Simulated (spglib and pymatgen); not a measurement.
```cif
data_Na4Nd4O20Ti6
_chemical_formula_sum 'Na4 Nd4 Ti6 O20'
_space_group_name_H-M_alt 'I4/mmm'
_space_group_IT_number 139
_space_group_name_Hall '-I 4 2'
_cell_length_a 3.85100
_cell_length_b 3.85100
_cell_length_c 28.77139
_cell_angle_alpha 90.000
_cell_angle_beta 90.000
_cell_angle_gamma 90.000
loop_
_atom_site_label
_atom_site_type_symbol
_atom_site_symmetry_multiplicity
_atom_site_Wyckoff_symbol
_atom_site_fract_x
_atom_site_fract_y
_atom_site_fract_z
_atom_site_occupancy
Na1 Na 4 e 0.00000 0.00000 0.28800 1
Nd1 Nd 4 e 0.00000 0.00000 0.42470 1
Ti1 Ti 4 e 0.00000 0.00000 0.14670 1
Ti2 Ti 2 a 0.00000 0.00000 0.00000 1
O1 O 8 g 0.00000 0.50000 0.13180 1
O2 O 4 e 0.00000 0.00000 0.20800 1
O3 O 4 c 0.00000 0.50000 0.00000 1
O4 O 4 e 0.00000 0.00000 0.06730 1
```

Problem. How many optical modes are there at Γ, of which symmetry, and which show in IR and Raman spectra?

Solution. Point group 4/mmm, 17 atoms in the primitive cell, 51 modes. Γ = 6A1g + B1g + 7Eg + 8A2u + 2B2u + 10Eu. Acoustic: A2u + Eu. IR active: 7A2u + 9Eu. Raman active: 6A1g + B1g + 7Eg. Silent: 2B2u. (Labels as in phonopy's character tables, standard setting.)

Structure: Materials Project mp-6119, relaxed with DFT. (spglib and pymatgen; tolerance 0.01 Å.)
